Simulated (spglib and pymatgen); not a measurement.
# NdMgSn structure problem

```cif
data_Mg4Nd4Sn4
_chemical_formula_sum 'Nd4 Mg4 Sn4'
_space_group_name_H-M_alt 'I4/mmm'
_space_group_IT_number 139
_space_group_name_Hall '-I 4 2'
_cell_length_a 4.50233
_cell_length_b 4.50233
_cell_length_c 16.21642
_cell_angle_alpha 90.000
_cell_angle_beta 90.000
_cell_angle_gamma 90.000
loop_
_atom_site_label
_atom_site_type_symbol
_atom_site_symmetry_multiplicity
_atom_site_Wyckoff_symbol
_atom_site_fract_x
_atom_site_fract_y
_atom_site_fract_z
_atom_site_occupancy
Nd1 Nd 4 e 0.00000 0.00000 0.33486 1
Mg1 Mg 4 c 0.00000 0.50000 0.00000 1
Sn1 Sn 4 e 0.00000 0.00000 0.13346 1
```

Question: Compute the powder pattern for Cu Kα radiation (λ = 1.54184 Å).

Answer: Simulated powder pattern, Cu Kα, λ = 1.54184 Å (kinematic, ideal powder, no thermal factors, no anomalous dispersion; the 30 strongest lines at most, above 1 %, up to 2θ = 90°):

```tsv
2θ (°)	I/Imax (%)	hkl
10.91	23	(002)
21.92	45	(004)
25.75	9.5	(103)
28.03	100	(110)
30.16	34	(112)
33.15	25	(006)
34.07	33	(105)
35.86	89	(114)
40.05	57	(200)
41.64	3.9	(202)
43.95	25	(116)
46.12	25	(204)
52.93	26	(206)
53.57	18	(215)
54.88	17	(109)
57.93	19	(220)
62.70	10	(224)
64.49	9.3	(1 1 10)
65.57	18	(310)
66.70	6.8	(312)
66.77	9.0	(1 0 11)
68.40	12	(226)
68.94	4.2	(305)
70.04	24	(314)
70.08	16	(219)
75.47	10	(316)
80.80	11	(2 1 11)
82.84	5.1	(325)
83.91	5.2	(309)
86.46	6.1	(400)
```

Coordinates from mp-1077034 of the Materials Project (computed, not measured). By spglib and pymatgen, symprec 0.01 Å.
